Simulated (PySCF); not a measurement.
Gas-phase reaction: 2 SiH₂ + SiF₃ ⇌ SiH₂F + 2 SiHF

Computed with PySCF and rigid-rotor harmonic-oscillator thermochemistry at 1 bar. † marks an energy on the PBE0/def2-TZVP geometry and frequencies; other levels use their own. MP2 freezes the core. 6-31G* has spherical d functions here. Open shells (unrestricted): SiF₃ (multiplicity 2), SiH₂F (multiplicity 2); the rest are closed-shell singlets. B3LYP is the form with VWN-RPA correlation. SiH₂F, SiHF: computed as isolated molecules; such fragments, hydroxides, amides, oligomers or adducts are transient or little studied in the gas. MP2 isn't extrapolated to the basis-set limit; its ΔH°(298 K) is -34.4 kJ in def2-SVP and -29.9 kJ in def2-TZVPP. The harmonic model lacks anharmonicity and excited electronic states, which grow with temperature; levels with a mode under 35 cm⁻¹ are left out.

```json
[
 {"level": "B3LYP/def2-TZVP†", "ΔE electronic, kJ": "-46", "ΔH°(298 K), kJ": "-42", "ΔS°(298 K), J/K": "30", "ΔG°(2000 K), kJ": "-94"},
 {"level": "HF/6-31G*", "ΔE electronic, kJ": "-18", "ΔH°(298 K), kJ": "-12", "ΔS°(298 K), J/K": "31", "ΔG°(2000 K), kJ": "-63"},
 {"level": "HF/def2-TZVP†", "ΔE electronic, kJ": "-22", "ΔH°(298 K), kJ": "-17", "ΔS°(298 K), J/K": "30", "ΔG°(2000 K), kJ": "-69"},
 {"level": "M06-2X/def2-TZVP†", "ΔE electronic, kJ": "-30", "ΔH°(298 K), kJ": "-26", "ΔS°(298 K), J/K": "30", "ΔG°(2000 K), kJ": "-77"},
 {"level": "MP2/def2-SVP†", "ΔE electronic, kJ": "-39", "ΔH°(298 K), kJ": "-34", "ΔS°(298 K), J/K": "30", "ΔG°(2000 K), kJ": "-86"},
 {"level": "MP2/def2-TZVPP†", "ΔE electronic, kJ": "-34", "ΔH°(298 K), kJ": "-30", "ΔS°(298 K), J/K": "30", "ΔG°(2000 K), kJ": "-82"},
 {"level": "PBE/def2-SVP", "ΔE electronic, kJ": "-50", "ΔH°(298 K), kJ": "-46", "ΔS°(298 K), J/K": "29", "ΔG°(2000 K), kJ": "-95"},
 {"level": "ωB97X-V/def2-TZVP†", "ΔE electronic, kJ": "-43", "ΔH°(298 K), kJ": "-39", "ΔS°(298 K), J/K": "30", "ΔG°(2000 K), kJ": "-90"}
]
```
ΔH° is lowest at PBE/def2-SVP and highest at HF/6-31G*. No reference value is set beside these.
